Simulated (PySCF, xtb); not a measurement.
C2H4F2Si, SMILES C(/F)=C/[SiH2]F. One conformer was computed; it need not be the lowest.

Harmonic wavenumbers (cm⁻¹) from GFN2-xTB (xtb) at its own minimum, in rising order: 30, 123, 200, 310, 529, 565, 572, 721, 750, 762, 767, 818, 883, 1009, 1186, 1292, 1680, 2331, 2349, 3051, 3087.

What does TPSSh-D3(BJ)/def2-SVP (PySCF) give at its own minimum? (An estimate is asked for; the answer gives what the named calculation found.)

21, 115, 242, 325, 599, 662, 732, 767, 771, 864, 939, 953, 975, 1031, 1220, 1367, 1690, 2281, 2282, 3177, 3203. Paired by order, the mean absolute difference is 70 cm⁻¹ and the zero-point energies are 32.9 and 34.6 kcal/mol.
